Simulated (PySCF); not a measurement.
C2HF4 (SMILES F[C](F)C(F)F), doublet, at a GFN2-xTB geometry; PySCF with B3LYP5/def2-SV(P).

The PySCF input:
```python
from pyscf import gto, scf, dft

mol = gto.Mole()
mol.atom = '''
    F     1.26069219   -1.28791003   -0.57139161
    C     0.71365251   -0.11696137   -0.25645719
    F     1.41803880    0.50283064    0.67697664
    C    -0.78105306   -0.04547881   -0.23700828
    F    -1.28149873   -0.15724681    1.02186954
    F    -1.21787451    1.14470405   -0.70291554
    H    -1.20981635   -0.84675939   -0.86005854
'''
mol.basis = 'def2-sv(p)'
mol.spin = 1
mol.verbose = 5
mol.build()

mf = dft.UKS(mol)
mf.xc = 'b3lyp5'
mf.kernel()
```

What the program printed (banner, timings and long lists left out):

```
PySCF version 2.14.0

[INPUT] verbose = 5
[INPUT] max_memory = 4000
[INPUT] num. atoms = 7
[INPUT] num. electrons = 49
[INPUT] charge = 0
[INPUT] spin (= nelec alpha-beta = 2S) = 1
[INPUT] symmetry False subgroup None
[INPUT] Mole.unit = angstrom
[INPUT] Symbol           X                Y                Z      unit          X                Y                Z       unit  Magmom
[...]
[INPUT] ---------------- BASIS SET ----------------
[INPUT] l, kappa, [nprim/nctr], expnt,             c_1 c_2 ...
[INPUT] C
[...]
                                186.29004992      0.040638409211
                                42.251176346      0.18025593888
                                11.676557932      0.46315121755
                                3.5930506482      0.44087173314
[...]
                                2.0103545142      0.21117025112
                                0.54771004707     0.51328172114
[...]
[INPUT] H
[...]
                                1.9622572         0.13796524
                                0.44453796        0.47831935
[...]
[INPUT] F
[...]
                                435.4193912       -0.039904258866
                                98.843328866      -0.17912768038
                                27.485198001      -0.46758090825
                                8.5405498171      -0.4465313102
[...]
                                4.9872339257      -0.23754317067
                                1.3491613954      -0.51287353587
[...]
nuclear repulsion = 252.671795141591
number of shells = 38
number of NR pGTOs = 148
number of NR cGTOs = 86
basis = def2-sv(p)
ecp = {}

******** <class 'pyscf.dft.uks.UKS'> ********
method = UKS
initial guess = minao
damping factor = 0
level_shift factor = 0
DIIS = <class 'pyscf.scf.diis.CDIIS'>
diis_start_cycle = 1
diis_space = 8
diis_damp = 0
SCF conv_tol = 1e-09
SCF conv_tol_grad = None
SCF max_cycles = 50
direct_scf = True
direct_scf_tol = 1e-13
number electrons alpha = 25  beta = 24
XC library pyscf.dft.libxc version 7.1.2
    S. Lehtola, C. Steigemann, M. J. T. Oliveira, and M. A. L. Marques,  SoftwareX 7, 1–5 (2018)
XC functionals = b3lyp5
    P. A. M. Dirac,  Math. Proc. Cambridge Philos. Soc. 26, 376 (1930)
    F. Bloch,  Z. Phys. 57, 545 (1929)
    A. D. Becke,  Phys. Rev. A 38, 3098 (1988)
    C. Lee, W. Yang, and R. G. Parr,  Phys. Rev. B 37, 785 (1988)
    B. Miehlich, A. Savin, H. Stoll, and H. Preuss,  Chem. Phys. Lett. 157, 200 (1989)
    S. H. Vosko, L. Wilk, and M. Nusair,  Can. J. Phys. 58, 1200 (1980)
radial grids:
    Treutler-Ahlrichs [JCP 102, 346 (1995); DOI:10.1063/1.469408] (M4) radial grids

becke partition: Becke, JCP 88, 2547 (1988); DOI:10.1063/1.454033
pruning grids: <function nwchem_prune>
grids dens level: 3
symmetrized grids: False
atomic radii adjust function: <function treutler_atomic_radii_adjust>
small_rho_cutoff = 0
Set gradient conv threshold to 3.16228e-05
atom F rad-grids = 75, ang-grids = [ 50  50  50  50  50  50  50  50  50  50  50  50  50  50  50  50  50  50
  50  50  50  50  86  86  86  86  86  86  86  86  86 266 266 266 266 266
 266 302 302 302 302 302 302 302 302 302 302 302 302 302 302 302 302 302
 302 302 266 266 266 266 266 266 266 266 266 266 266 266 266 266 266 266
 266 266 266]
atom C rad-grids = 75, ang-grids = [ 50  50  50  50  50  50  50  50  50  50  50  50  50  50  50  50  50  50
  50  50  50  50  86  86  86  86  86  86  86  86  86  86 266 266 266 266
 266 266 302 302 302 302 302 302 302 302 302 302 302 302 302 302 302 302
 302 302 302 302 266 266 266 266 266 266 266 266 266 266 266 266 266 266
 266 266 266]
atom H rad-grids = 50, ang-grids = [ 50  50  50  50  50  50  50  50  50  50  50  50  50  50  50  86  86  86
  86 266 266 266 266 266 302 302 302 302 302 302 302 302 302 302 302 302
 302 266 266 266 266 266 266 266 266 266 266 266 266 266]
tot_boxes 2028, boxes in each direction [11 11 10]
Padding 4 grids
tot grids = 95096
nelec by numeric integration = [24.46590993 24.46590993]
E1 = -1160.3991756712658  E2 = 431.4549423712203  Ecoul = 484.0141601720113  Exc = -52.559217800791025
init E= -476.272438158454
cond(S) = 1161.4164251872055

  alpha mo_energy =
[-24.85330785 -24.85122604 -24.85053925 -24.84978966 -10.26270852
 -10.24678283  -1.36579933  -1.34112127  -1.28180188  -1.27106196
  -0.80798156  -0.70807916  -0.63048708  -0.61753845  -0.61595816
  -0.58629218  -0.55978007  -0.53509511  -0.50862793  -0.49974485
  -0.48810998  -0.48025986  -0.46264985  -0.37225835  -0.1450732
   0.05552275   0.07899684   0.1026419    0.18835751   0.24456295
   0.27745251   0.36416083   0.4276663    0.46091346   0.50101912
   0.50998699   0.51926519   0.57775179   0.62134649   0.68912628
   0.99998985   1.01889376   1.03227594   1.03674747   1.06306176
   1.09313023   1.23594846   1.24362251   1.26127513   1.29814058
   1.33651889   1.371136     1.46675654   1.54429969   1.61608634
   1.65944308   1.73682222   1.74536859   1.81501508   1.82165274
   1.89052185   1.97178616   2.00258837   2.13572917   2.21942593
   2.35779279   2.95371883   2.95729713   2.96127074   2.96455933
   2.96553704   2.97574507   2.98065645   3.0024972    3.00753959
   3.04700171   3.208219     3.2204572    3.26478594   3.29319294
   3.42830187   3.48448965   3.63400567   3.71053198   3.77003126
   3.81503131]
  beta  mo_energy =
[-24.85330785 -24.85122604 -24.85053925 -24.84978966 -10.26270852
 -10.24678283  -1.36579933  -1.34112127  -1.28180188  -1.27106196
  -0.80798156  -0.70807916  -0.63048708  -0.61753845  -0.61595816
  -0.58629218  -0.55978007  -0.53509511  -0.50862793  -0.49974485
  -0.48810998  -0.48025986  -0.46264985  -0.37225835  -0.1450732
   0.05552275   0.07899684   0.1026419    0.18835751   0.24456295
   0.27745251   0.36416083   0.4276663    0.46091346   0.50101912
   0.50998699   0.51926519   0.57775179   0.62134649   0.68912628
   0.99998985   1.01889376   1.03227594   1.03674747   1.06306176
   1.09313023   1.23594846   1.24362251   1.26127513   1.29814058
[...]
   1.68258092   1.7300732    1.7503586    1.81490734   1.83917721
   1.91903206   1.9685801    1.99214066   2.13098749   2.20830399
   2.34126596   3.01968133   3.02899935   3.03435192   3.04108979
   3.04499461   3.05347466   3.06357067   3.0788462    3.08507649
   3.09760824   3.26392571   3.28593956   3.32291735   3.34752272
   3.48703844   3.52659425   3.69150307   3.75129767   3.82098057
   3.85393652]
multiplicity <S^2> = 0.75263691  2S+1 = 2.0026352
nelec by numeric integration = [25.00000009 24.000001  ]
E1 = -1161.7910505489667  E2 = 433.5704490541393  Ecoul = 486.44408892859224  Exc = -52.873639874452905
cycle= 10 E= -475.548806353236  delta_E= -4.57e-09  |g|= 4.44e-05  |ddm|= 0.000132
  alpha mo_energy =
[-24.74406895 -24.74352793 -24.70949384 -24.70927064 -10.37221483
 -10.36682167  -1.28959466  -1.25594586  -1.22803559  -1.19171139
  -0.78216312  -0.66768219  -0.60451985  -0.59815868  -0.57570056
  -0.55922199  -0.53901955  -0.48691253  -0.47304035  -0.4457698
  -0.43717172  -0.42980487  -0.41398674  -0.37580586  -0.24416573
   0.05699422   0.08753262   0.1099293    0.1850066    0.25373183
   0.27169921   0.35145348   0.42230629   0.44011423   0.48714551
   0.49711051   0.50654045   0.57169946   0.60554269   0.69107406
   1.04759779   1.05766113   1.0840686    1.09428792   1.12022415
   1.14774232   1.28225657   1.28494828   1.31343512   1.34163436
   1.37890821   1.41373374   1.44859664   1.52927236   1.62495403
   1.66155751   1.7238328    1.73451156   1.79631351   1.82913646
   1.91208814   1.94572518   1.98576019   2.10894016   2.20158109
   2.32868003   3.01163499   3.02072841   3.02673289   3.03282876
   3.04337048   3.05216815   3.06181454   3.07651182   3.08273396
   3.09384714   3.25317341   3.28104747   3.31560009   3.33664705
   3.48392007   3.52165213   3.68944378   3.74425448   3.817823
   3.84796412]
  beta  mo_energy =
[-24.74008499 -24.73971238 -24.70897176 -24.70781952 -10.37197409
 -10.35123216  -1.28022894  -1.25362142  -1.22004897  -1.18931638
  -0.76717246  -0.65824896  -0.59916208  -0.59290628  -0.56284467
  -0.55659902  -0.51153655  -0.48355147  -0.45142437  -0.44196981
  -0.43414401  -0.42515359  -0.41226864  -0.37025249  -0.0890599
   0.06046808   0.10769255   0.11564626   0.20386862   0.26472914
   0.28557752   0.37086043   0.43040132   0.45480516   0.49790947
   0.51198255   0.52221663   0.57927907   0.60637968   0.69408107
   1.05214226   1.06660614   1.08853177   1.09988733   1.12328278
   1.15222634   1.28537712   1.29191397   1.31778464   1.34557239
   1.38418818   1.41861442   1.46355578   1.54239859   1.63846996
   1.68258561   1.73007884   1.75036396   1.81491353   1.83917992
   1.91903553   1.96858637   1.99214704   2.13099415   2.20831009
   2.34127372   3.01968141   3.02900048   3.03435021   3.04109057
   3.04499634   3.05347889   3.06357527   3.0788506    3.0850804
   3.09760856   3.26392599   3.28594771   3.32291874   3.34752391
   3.48704296   3.52659567   3.69150947   3.75129921   3.82098443
   3.85393858]
multiplicity <S^2> = 0.7526371  2S+1 = 2.0026354
nelec by numeric integration = [25.00000009 24.000001  ]
E1 = -1161.7909337253184  E2 = 433.57033222991436  Ecoul = 486.4439719578055  Exc = -52.87363972789112
cycle= 11 E= -475.548806353813  delta_E= -5.77e-10  |g|= 2.46e-05  |ddm|= 4.83e-05
  alpha mo_energy =
[-24.74407047 -24.74351103 -24.7094735  -24.70927947 -10.37222016
 -10.36683939  -1.28959536  -1.25594505  -1.22803494  -1.1917106
  -0.78216694  -0.66768175  -0.60452106  -0.59815864  -0.57570123
  -0.55922141  -0.53901931  -0.48691129  -0.47303808  -0.44576684
  -0.43717074  -0.4298053   -0.41398426  -0.37580568  -0.24417057
   0.05699252   0.0875301    0.1099275    0.1850032    0.25372893
   0.27169568   0.35144943   0.42230347   0.44011126   0.4871417
   0.49710749   0.50653785   0.57169583   0.60554102   0.69107281
   1.04759863   1.05766136   1.08406873   1.09428919   1.12022868
   1.1477416    1.28225559   1.28494993   1.31343606   1.34163708
   1.37890664   1.41373555   1.4485928    1.52926936   1.62495218
   1.66155363   1.72382897   1.7345092    1.79630927   1.82913503
   1.91208687   1.94572217   1.98575685   2.10893711   2.2015767
   2.32867494   3.01163588   3.02072825   3.02673559   3.03283085
   3.04337273   3.05216921   3.06181572   3.07651296   3.08273542
   3.09384802   3.25317465   3.28104533   3.31560141   3.33664878
   3.48392087   3.52165177   3.68944388   3.74425354   3.81782403
   3.84796379]
  beta  mo_energy =
[-24.74008723 -24.73969627 -24.70894873 -24.70783064 -10.37198015
 -10.35124953  -1.28023022  -1.2536203   -1.22004941  -1.18931545
  -0.76717603  -0.65824871  -0.5991637   -0.59290664  -0.56284401
  -0.55659897  -0.5115368   -0.4835505   -0.45142311  -0.44196815
  -0.4341426   -0.42515401  -0.41226612  -0.37025247  -0.08906499
   0.06046646   0.10768978   0.11564435   0.20386522   0.26472619
   0.28557378   0.37085676   0.43039833   0.45480235   0.49790598
   0.51197996   0.52221231   0.57927598   0.6063776    0.69408002
   1.05214336   1.06660604   1.08853157   1.09988853   1.1232873
   1.15222588   1.28537737   1.29191366   1.31778565   1.34557508
   1.38418664   1.41861612   1.4635519    1.54239548   1.63846889
   1.68258205   1.73007551   1.75036093   1.81490865   1.83917821
   1.91903528   1.96858231   1.99214345   2.13099037   2.20830546
   2.34126836   3.01968195   3.02900017   3.03435287   3.04109167
   3.04499897   3.05348023   3.06357607   3.07885211   3.0850816
   3.09760891   3.26392704   3.28594541   3.32292055   3.34752456
   3.48704375   3.52659494   3.69150976   3.75129777   3.82098547
   3.85393784]
multiplicity <S^2> = 0.75263729  2S+1 = 2.0026355
nelec by numeric integration = [25.00000009 24.000001  ]
E1 = -1161.7908513392026  E2 = 433.5702498440321  Ecoul = 486.4438613255428  Exc = -52.873611481510686
Extra cycle  E= -475.548806353579  delta_E= 2.34e-10  |g|= 3.74e-05  |ddm|= 4.21e-05
converged SCF energy = -475.548806353579  <S^2> = 0.75263729  2S+1 = 2.0026355
```
